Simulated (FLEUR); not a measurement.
Input and output of a self-consistent single point for ZnS (P6_3mc, 4 atoms in the cell) (FLEUR).

Level of theory: PBE+U, all-electron FLAPW (FLEUR), scalar-relativistic valence.

```xyz
4
Lattice="3.8058 0.0000 0.0000 -1.9029 3.2959 0.0000 0.0000 0.0000 6.2380" Properties=species:S:1:pos:R:3 pbc="T T T"
Zn     0.0000     2.1973     0.0009
Zn     1.9029     1.0986     3.1199
S      0.0000     2.1973     2.3384
S      1.9029     1.0986     5.4574
```

Reference input (self-consistent single point, DFT, PBE, all-electron FLAPW (FLEUR), scalar-relativistic valence): Kmax = 4 1/bohr; GmaxXC = 16 1/bohr; xcFunctional = pbe; jspins = 1; l_soc = F; mode = hist; fermiSmearingEnergy = 0.00183747 Htr; mesh (inpgen div1-3) = 8 8 5; inpgen gamma flag = true; Gmax = 16 1/bohr; numbands = 0; maxIterBroyd = 15. This run's input differs from it in these lines:

```diff
@@ -60,2 +60,3 @@
          <energyParameters s="4" p="4" d="3" f="4"/>
+         <ldaU l="2" U="8.0" J="0.0" l_amf="F"/>
       </species>
```

Output, abridged:

```
 Iteration:     1   Distance:      10.52300273 me/bohr^3
 Iteration:     2   Distance:       8.62886123 me/bohr^3
 Iteration:     3   Distance:       7.97638753 me/bohr^3
 Iteration:     4   Distance:       4.17077206 me/bohr^3
 Iteration:     5   Distance:       2.07614329 me/bohr^3
   [... 10 lines left out ...]
 Iteration:    16   Distance:       0.00001956 me/bohr^3
 Iteration:    17   Distance:       0.00001744 me/bohr^3
 Iteration:    18   Distance:       0.00001072 me/bohr^3
 Iteration:    19   Distance:       0.00000283 me/bohr^3
 Reset of history
 Run finished successfully
 Stop message:
   Structural relaxation: new displacements generated

[file out, last iteration]
             iter=     20
[...]
          total density-effective poten   -6.9639132349E+03
          total charge density-energy d   -1.9477500653E+02
 spin #  1
n-matrix for atom #   1
V-matrix for atom #   1
 using the atomic limit of LDA+U
  -2.9222324573603493
 Updated energy parameters for spin:           1
[...]
 fermi energy and band-weighting factors:

[...]
FERMIE:
          first approx. to ef    (T=0)  :   0.144768 htr   (energy of the highest occ. eigenvalue)
          number of occ. states  (T=0)  :        540
          first approx. to seigv (T=0)  :  -4.151127 htr
          sum of weights of occ. states :  18.000000
          sum of semicore charge        :   0.000000 e
   [... lines left out ...]
FERHIS:  Fermi-Energy by histogram:
          bandgap                     :   0.098236 htr
          charge neutrality (T=0)     :   0.000000    (zero if the highest occ. eigenvalue is "entirely" occupied)
 Direct bandgap for spin            1 :    9.8235964324389580E-002  Htr
 ---->    free energy=                     -4390.7401871037 htr
   [... lines left out ...]
      extrapolation for T->0
 ---->    total electron energy=           -4390.7401871037 htr
 ***** TOTAL FORCES ON ATOMS *****
 TOTAL FORCE FOR ATOM TYPE=  1  X=  3.596   Y= -2.076   Z=  0.002
                       FX_TOT= 0.000000 FY_TOT= 0.000000 FZ_TOT=-0.000027
 TOTAL FORCE FOR ATOM TYPE=  2  X=  3.596   Y= -2.076   Z=  4.419
                       FX_TOT= 0.000000 FY_TOT= 0.000000 FZ_TOT= 0.000025
```

The run converged in 19 iterations. FLEUR gives forces in its relaxation mode, with a further iteration, so its stop message speaks of a relaxation. 

The starting cell comes from a database of computed structures (which also holds hypothetical and non-ambient phases and stackings), without a prior relaxation at this level. Spin polarisation is off. The U value is a test value. Values depend on the basis (sphere radii, cutoffs, local orbitals), which need not be converged.

Cost on one core of a shared machine: roughly 2 min.
